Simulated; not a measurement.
Input and output of a self-consistent single point for SiS₂ (Ibam, 6 atoms in the cell) (unnamed code).

Level of theory: HSE06, default PAW files made with PBE (plane waves; the unnamed code).

```yaml
crystal:
  lattice:
    - [-2.82582, 4.82697, 2.72719]
    - [2.82582, -4.82697, 2.72719]
    - [2.82582, 4.82697, -2.72719]
  atoms:
    - { symbol: Si, position: [0.75000, 0.75000, 0.00000] }
    - { symbol: Si, position: [0.25000, 0.25000, 0.00000] }
    - { symbol: S, position: [0.88475, 0.79856, 0.68331] }
    - { symbol: S, position: [0.11525, 0.20144, 0.31669] }
    - { symbol: S, position: [0.61525, 0.29856, 0.91381] }
    - { symbol: S, position: [0.38475, 0.70144, 0.08619] }
```

Reference input (self-consistent single point, DFT, HSE06, plane waves, default PAW files made with PBE): basis.ecutwfc = 420 eV; kpoints.mp_grid.grid = 4 4 4; kpoints.mp_grid.shift = 0.5 0.5 0.5; hamiltonian.xc = hse06; hamiltonian.pseudopotentials = {kind: paw} (the program's default PAW files); scf.occupations.method = fixed. This run's input differs from it in these lines:

Input for the unnamed code:
```diff
@@ -16,3 +16,3 @@
 kpoints:
-  mp_grid: { grid: [4, 4, 4], shift: [0.5, 0.5, 0.5] }
+  mp_grid: { grid: [3, 3, 3], shift: [0.5, 0.5, 0.5] }
 hamiltonian:
```

Output (repeated stretches shortened):

```
   [... inner SCF lines left out ...]
SCF 1 stopped early in 2 iterations: F = -4883.664859 eV  dr2 = 3.14e-4
Functional: x = pbe(κ = 0.804, μ = 0.2195149727645171) + 0.25 (exact − pbe) at short range (hse, ω = 0.20786987370883472 Å⁻¹), c = pbe(β = 0.06672455060314922); HSE06 as pw.x's `hse` composes it (authors' and Libxc's form: `xc: wpbeh`)
Exchange kernel: α = 0.2500, screened, ω = 0.2079 Å⁻¹, Wigner–Seitz truncation, v(0) = 1037.7808 eV·Å³, q-mesh 3×3×3, nearest image of the exchange supercell L = 16.36 Å, pair-density grid 24×24×24, without the augmentation charges, whose exchange [...]
SCF 2 stopped early in 7 iterations: F = -4887.071409 eV  dr2 = 1.09e-6
hybrid outer 1: dexx = +1.001e-2 eV, tail = 6.94e-6 eV
Exchange kernel: α = 0.2500, screened, ω = 0.2079 Å⁻¹, Wigner–Seitz truncation, v(0) = 1037.7808 eV·Å³, q-mesh 3×3×3, nearest image of the exchange supercell L = 16.36 Å, pair-density grid 24×24×24, without the augmentation charges, whose exchange [...]
SCF 3 converged in 4 iterations: F = -4887.071321 eV  dr2 = 3.32e-10
hybrid outer 2: dexx = +1.637e-7 eV, tail = 2.07e-9 eV, Δε = 3.85e-4 eV (about 7.00e-6 eV left of the loop's levels), ΔF = 2.99e-3 eV/Å (tail 2.43e-4)
hybrid SCF converged: 2 outer / 11 inner (+2 warm-up), last move |dexx| = 1.64e-7 eV, tail = 2.07e-9 eV
Stability not checked (fock_operator)
Free energy (F): -4887.071321 eV
Frozen-core exchange: fock
Internal energy: -4887.071321 eV  (E = F + TS)
E sigma→0 (E₀):  -4887.071321 eV
Fermi energy:    2.054769 eV
--- Forces (eV/Å), atoms counted from 1 ---
  atom   1  Si     0.00000000     0.00000000    -0.00000000
  atom   2  Si    -0.00000000     0.00000000     0.00000000
  atom   3  S     -0.58739955    -0.56676478    -0.00000000
  atom   4  S      0.58739955     0.56676478     0.00000000
  atom   5  S     -0.58739955     0.56676478     0.00000000
  atom   6  S      0.58739955    -0.56676478     0.00000000
--- Stress (GPa, compression-positive) ---
        3.805716      -0.000000      -0.000000
       -0.000000       3.796224       0.000000
       -0.000000       0.000000       5.365019
  P = ⅓ Tr σ = 4.3223 GPa (43.223 kbar)
  The stress holds the Pulay correction. Without it, at fixed plane waves, as pw.x and ABINIT print it: P = 4.3082 GPa
```

The run converged, with 13 iterations in all over 3 SCF loops. Against the reference run the free energy is nearly the same (within 1 meV/atom), the pressure moves little (4.33 to 4.32 GPa), the largest force hardly changes (0.820 to 0.816 eV/Å) and the gap on the mesh goes from 4.086 to 4.321 eV.

The starting cell comes from a database of computed structures (which also holds hypothetical and non-ambient phases and stackings), without a prior relaxation at this level. Its lattice was rescaled by a random factor within 2.5 % of one. With a pressure of about 4 GPa the cell is away from its equilibrium volume at this level. The unnamed code's pressure includes its estimate of the finite-basis (Pulay) stress. Another mesh or the band path of this cell gives a smaller gap, so this value is not converged in the mesh.

Cost on one core of a shared machine: roughly 60 s.
